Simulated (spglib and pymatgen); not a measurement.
## Li2Ga: one structure

Space group Cmcm (No. 63); a = 4.487 Å, b = 9.341 Å, c = 4.310 Å, α = β = γ = 90.00°

```csv
atom,site,symmetry,x,y,z
Li,4c,m2m,0.0000,0.5819,0.2500
Li,4c,m2m,0.0000,0.2406,0.2500
Ga,4c,m2m,0.0000,0.0774,0.7500
```

Question: Compute the powder pattern for Fe Kα radiation (λ = 1.93735 Å).

Answer: Simulated powder pattern, Fe Kα, λ = 1.93735 Å (kinematic, ideal powder, no thermal factors, no anomalous dispersion; the 30 strongest lines at most, above 1 %, up to 2θ = 90°):

```tsv
2θ (°)	d (Å)	I/Imax (%)	hkl
23.94	4.670	29	(020)
27.71	4.045	100	(110)
35.62	3.167	45	(021)
38.35	2.949	24	(111)
49.01	2.335	1.8	(040)
51.15	2.244	19	(200)
52.25	2.200	69	(131)
53.42	2.155	16	(002)
56.30	2.053	17	(041)
57.23	2.022	5.8	(220)
59.35	1.957	5.2	(022)
61.24	1.902	23	(112)
63.89	1.831	17	(221)
68.34	1.725	5.7	(150)
73.55	1.618	1.1	(240)
74.45	1.601	7.5	(151)
75.42	1.584	1.0	(042)
76.96	1.557	5.5	(060)
77.11	1.554	12	(202)
79.51	1.515	13	(241)
81.97	1.477	5.2	(310)
82.12	1.475	4.3	(222)
87.78	1.397	2.5	(311)
89.73	1.373	3.6	(023)
```

Coordinates from mp-29210 of the Materials Project (computed, not measured). (spglib and pymatgen; tolerance 0.01 Å.)
